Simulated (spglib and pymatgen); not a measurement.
An unreduced description of a crystal follows.

```cif
data_S2Se2Tl4
_chemical_formula_sum 'S2 Se2 Tl4'
_space_group_name_H-M_alt 'P 1'
_space_group_IT_number 1
_cell_length_a 7.08192
_cell_length_b 13.32135
_cell_length_c 6.75001
_cell_angle_alpha 150.923
_cell_angle_beta 58.360
_cell_angle_gamma 105.415
loop_
_space_group_symop_operation_xyz
  'x, y, z'
loop_
_atom_site_label
_atom_site_type_symbol
_atom_site_fract_x
_atom_site_fract_y
_atom_site_fract_z
_atom_site_occupancy
S1 S 0.37702 0.79435 0.01585 1
S2 S 0.03824 0.47191 0.37097 1
Se1 Se 0.53058 0.13313 0.04751 1
Se2 Se 0.88468 0.13313 0.33931 1
Tl1 Tl 0.96319 0.13313 0.69341 1
Tl2 Tl 0.95763 0.63313 0.19341 1
Tl3 Tl 0.45207 0.13313 0.69341 1
Tl4 Tl 0.45763 0.63313 0.19341 1
```

**Question.** Determine the space group and list the independent atoms.

**Answer.** Orthorhombic, point group mmm, Pearson symbol oF32; the primitive cell holds 8 atoms. Sites, in one of the equivalent choices of origin:

Space group Fmmm (No. 69); a = 7.082 Å, b = 11.458 Å, c = 11.493 Å, α = β = γ = 90.00°

```tsv
atom	site	symmetry	x	y	z
Tl	8f	222	0.2500	0.2500	0.2500
Tl	8g	2mm	0.2556	0.0000	0.0000
Se	8i	mm2	0.0000	0.0000	0.1771
S	8h	m2m	0.0000	0.3306	0.0000
```

Structure: Materials Project mp-1216595, relaxed with DFT. By spglib and pymatgen, symprec 0.01 Å.
